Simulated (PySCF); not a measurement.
# From computed data to an observable: entropy of an ideal gas

disilene (H4Si2), SMILES [SiH2]=[SiH2].

Geometry: TPSSh-D3(BJ)/def2-TZVP.

TPSSh-D3(BJ)/def2-TZVP (PySCF 2.14.0) gives the harmonic wavenumbers 259, 341, 473, 537, 576, 607, 910, 956, 2253, 2258, 2273, 2283 cm⁻¹ and the rotational temperatures 3.7136, 0.3078, 0.2869 K. The molar mass is 60.20 g/mol, the symmetry number 2, the spin multiplicity 1.

Question: Work out the entropy at 298.15 K and 1 atm in the rigid-rotor, harmonic-oscillator model.

Answer: 
Translation (Sackur–Tetrode at 1 atm): S = R[1.5 ln M + 2.5 ln T − 1.16487] = 159.9 J/(mol K).
Rotation: q = (√π/σ) T^1.5/√(θA θB θC) = 7970, S = R[ln q + 3/2] = 87.2 J/(mol K).
Vibration: with u = 1.4388 ν/T, each mode gives R[u/(e^u − 1) − ln(1 − e^−u)]:
```json
[
 {"ν (cm⁻¹)": "259", "modes": "1", "u": "1.25", "S (J/(mol K))": "6.98"},
 {"ν (cm⁻¹)": "341", "modes": "1", "u": "1.65", "S (J/(mol K))": "5.05"},
 {"ν (cm⁻¹)": "473", "modes": "1", "u": "2.28", "S (J/(mol K))": "3.05"},
 {"ν (cm⁻¹)": "537", "modes": "1", "u": "2.59", "S (J/(mol K))": "2.39"},
 {"ν (cm⁻¹)": "576", "modes": "1", "u": "2.78", "S (J/(mol K))": "2.06"},
 {"ν (cm⁻¹)": "607", "modes": "1", "u": "2.93", "S (J/(mol K))": "1.83"},
 {"ν (cm⁻¹)": "910", "modes": "1", "u": "4.39", "S (J/(mol K))": "0.56"},
 {"ν (cm⁻¹)": "956", "modes": "1", "u": "4.61", "S (J/(mol K))": "0.47"}
]
```
The stiffer modes add less than 0.005 each. Sum 22.4 J/(mol K).
Spin: R ln 1 = 0.0 J/(mol K).
Total 269.4 J/(mol K); the program's own thermochemistry gives 269.4. Translation makes up 59 % and vibration 8 %. Anharmonicity, hindered rotation and orbital degeneracy are left out.
